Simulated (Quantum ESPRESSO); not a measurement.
Field gradients of RbSc(WO4)2 from PBE PAW (JTH datasets; density from pw.x of a modified build of Quantum ESPRESSO, gradients reconstructed from it by a script), 22.5 Ha, k-mesh 5×5×3 through Γ:

```
RbScW2O8
1.0
    5.93646     0.00000     0.00000
   -2.96823     5.14113     0.00000
    0.00000     0.00000     7.84008
Rb Sc W O
1 1 2 8
Cartesian
  0.00000   0.00000   0.00000
  0.00000   0.00000   3.92004
  0.00000   3.42742   2.10051
  2.96823   1.71371   5.73957
 -1.50679   4.29736   2.65967
  4.47502   0.84376   5.18041
  0.00000   1.68752   2.65967
  2.96823   3.45360   5.18041
  1.50679   4.29736   2.65967
  1.46144   0.84376   5.18041
  0.00000   3.42742   0.32544
  2.96823   1.71371   7.51464
```
Geometry: a computed entry of the Materials Project; it was not checked against measured cells. It is RbSc(WO4)2 in P-3m1; whether this form has been observed was not checked. Stability against distortions was not tested. Forces on the atoms reach 1.12 eV/Å at this level. The run has no spin polarisation.

Vzz is the sum of three terms, each taken along its main axis: the smooth valence density, the ions (nucleus and frozen core) with the augmentation charges of all other spheres, and the all-electron minus smooth density in the atom's own sphere. The split hangs on the datasets.  Cores are frozen. Against all-electron runs on small test molecules, this scheme's |Vzz| missed by −11 % on Sc, −2 to +6 % on O. Rb, W had no test against all-electron runs. Spin–orbit coupling is left out, a limit on W.

| site | smooth valence density | ions and other spheres | own sphere | Vzz (a.u.) |
|---|---|---|---|---|
| Rb (atom 1) | -0.121 | 0.111 | … | … |
| Sc (atom 2) | -0.046 | 0.046 | … | … |
| W (atoms 3, 4) | 0.001 | -0.013 | … | … |
| O1 (atoms 5, 6, 7, 8, 9, 10) | -0.553 | 0.651 | … | … |
| O2 (atoms 11, 12) | -0.357 | 0.403 | … | … |

**Question.** Some entries are withheld; supply them.

**Answer.** 
- Rb (atom 1), own sphere: -0.292
- Rb (atom 1), Vzz (a.u.): -0.302
- Sc (atom 2), own sphere: -0.084
- Sc (atom 2), Vzz (a.u.): -0.084
- W (atoms 3, 4), own sphere: 0.750
- W (atoms 3, 4), Vzz (a.u.): 0.738
- O1 (atoms 5, 6, 7, 8, 9, 10), own sphere: 0.201
- O1 (atoms 5, 6, 7, 8, 9, 10), Vzz (a.u.): 0.300
- O2 (atoms 11, 12), own sphere: -0.002
- O2 (atoms 11, 12), Vzz (a.u.): 0.044
